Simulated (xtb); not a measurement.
BrH₃O₃Si, SMILES [Si](Br)(O)(O)O. All values are semi-empirical tight-binding results from xtb (GFN2-xTB unless named), good for trends rather than for accurate numbers. Coordinates come from a GFN2-xTB optimisation. Other conformers were not sampled.

Optimised geometry:

```xyz
8

O      0.2228    -1.9569    -0.5215
Si    -0.5159    -0.6588     0.0765
O     -0.8522    -0.8685     1.6359
O     -1.8633    -0.3498    -0.7465
Br     0.8443     1.0756    -0.1250
H      0.3271    -2.0769    -1.4605
H     -0.1996    -1.2071     2.2410
H     -2.5125     0.2638    -0.4181
```

Computed properties:
| Quantity | Result |
|---|---|
| point group as xtb finds it | C3 |
| orbital gap | 7.94 eV |
| zero-point energy | 26.8 kcal/mol |
| G − E(el) at 298.15 K (modified RRHO) | 7.2 kcal/mol |
| static polarisability (D4 model) | 70.7 bohr³ |
| solvation energy, GFN2-xTB/ALPB(water) | -11.5 kcal/mol |
| solvation energy, GFN2-xTB/ALPB(dmso) | -17.5 kcal/mol |

Computed atomic charges and the Wiberg bond orders between heavy atoms:
charges (e) O1 -0.47, Si2 0.67, O3 -0.47, O4 -0.47, Br5 -0.23, H6 0.32, H7 0.32, H8 0.32. Bond orders O1–Si2 1.17, Si2–O3 1.17, Si2–O4 1.17, Si2–Br5 0.96.
